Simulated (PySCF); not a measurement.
Gas-phase reaction: AlCl₃ + O₃ = AlOCl + 2 ClO

Method: PySCF energies (xtb for GFN2) plus ideal-gas RRHO corrections (1 bar). The comparison is the NASA 1993 polynomial table, which mixes measured and estimated data. After a fit of one offset per element over all species, the range-separated, M06-2X, PBE0/def2-QZVP and CCSD(T)/def2-TZVPP enthalpies, where run, lie to one side of the table for O₃ (+19 kJ/mol), AlOCl (+112 kJ/mol): a fault of the table's entry, another state or a shared error of the levels is possible; this was not checked at source. S°(298 K) at PBE0/def2-TZVP differs from the NASA 1993 table for AlOCl (+8 J/mol/K); whether the harmonic model or the table's entry is off was not settled. † marks an energy on the PBE0/def2-TZVP geometry and frequencies; other levels use their own. 6-31G* has spherical d functions here. Open shells (unrestricted): ClO (multiplicity 2, electronic degeneracy 4); the rest are closed-shell singlets. GFN2 has no spin-polarisation term. Spin-orbit splitting is ignored; it lowers the true energy and changes the entropy of ClO. B3LYP is the form with VWN-RPA correlation. For this reaction the table lies outside the span of B3LYP, M06-2X, PBE0, r2SCAN, ωB97M-V, ωB97X-V in their largest bases here; which side is off was not settled. The harmonic model lacks anharmonicity and excited electronic states, which grow with temperature; levels with a mode under 35 cm⁻¹ are left out. Strong static correlation: O₃. The table's entry may be an old estimate for AlCl₃, AlOCl, ClO (not checked at source).

log10 K (1 bar standard state):

```
T (K)  table  B3LYP/6-31G*  B3LYP/def2-TZVP†  BLYP/def2-TZVP†  GFN2-xTB
-----  -----  ------------  ----------------  ---------------  --------
500    -23.3         -34.5             -29.0            -28.6     -28.5
600    -18.1         -27.3             -22.8            -22.4     -22.4
1000    -7.8         -13.0             -10.3            -10.1     -10.3
1200    -5.2          -9.4              -7.2             -7.0      -7.2
1400    -3.3          -6.8              -4.9             -4.8      -5.1
```
Ten kJ in ΔG° is worth 1.04 decades in K at 500 K and 0.37 at 1400 K.
